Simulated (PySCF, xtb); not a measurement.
FSi, SMILES F[Si] (connectivity only; charge and spin as stated), neutral, multiplicity 2.

Harmonic wavenumbers (cm⁻¹) from xtb with GFN2-xTB at its own minimum, in rising order: 615.

Task: What does PySCF with PBE-D3(BJ)/def2-TZVPD give at its own minimum? (The exact figures need the calculation; the answer reports its results.)

Result: 800. Paired by order, the mean absolute difference is 185 cm⁻¹ and the zero-point energies are 0.9 and 1.1 kcal/mol.
